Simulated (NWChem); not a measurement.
|  | SMILES | formula | geometry optimised at |
|---|---|---|---|
| A | C=C=C[SiH2]F | C3H5FSi | B3LYP/6-31G* (spherical d) |
| B | [TiH3][I] | TiH3I | PBE0/def2-SVP |
| C | OB(O)[AsH2] | BAsH4O2 | PBE0/def2-SVP |
| D | [NH2][Pb][SiH3] | PbSiNH5, singlet | PBE0/def2-SVP |

Q: Rank by lowest singlet excitation energy, lowest first, as NWChem gives it at B3LYP/def2-SVP, full TDDFT; def2 core potentials past Kr. Flexible species stand in one conformer each, which need not be the lowest.

A: D (2.70 eV), B (3.25 eV), A (5.24 eV), C (6.31 eV)
